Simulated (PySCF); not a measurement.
Gas-phase reaction: 4 S₂ + 2 BH₃ = 2 BS + 3 H₂S₂

Method: PySCF energies plus ideal-gas RRHO corrections (1 bar). † marks an energy on the PBE0/def2-TZVP geometry and frequencies; other levels use their own. 6-31G* has spherical d functions here. Open shells (unrestricted): S₂ (multiplicity 3), BS (multiplicity 2); the rest are closed-shell singlets. B3LYP is the form with VWN-RPA correlation. No R ln 2 is added for the mirror-image form of H₂S₂. The harmonic model lacks anharmonicity and excited electronic states, which grow with temperature; levels with a mode under 35 cm⁻¹ are left out. Internal rotation in H₂S₂ is treated as a harmonic vibration of one conformer, which makes the entropy rough.

ΔH° and ΔS° at 298 K: B3LYP/6-31G* 55 kJ, -101 J/K; B3LYP/def2-TZVP† 13 kJ, -102 J/K; BLYP/def2-TZVP† 29 kJ, -102 J/K; HF/6-31G* 73 kJ, -103 J/K.

With the heat capacities included, give log10 K (1 bar) at 600, 800, 1400, 1600, 2500 K from B3LYP/6-31G*, B3LYP/def2-TZVP†, BLYP/def2-TZVP†, HF/6-31G*.


```csv
T (K),B3LYP/6-31G*,B3LYP/def2-TZVP†,BLYP/def2-TZVP†,HF/6-31G*
600,-10.0,-6.4,-7.8,-11.7
800,-8.7,-6.0,-7.1,-10.0
1400,-7.0,-5.5,-6.1,-7.8
1600,-6.6,-5.4,-5.9,-7.4
2500,-5.8,-5.1,-5.4,-6.4
```
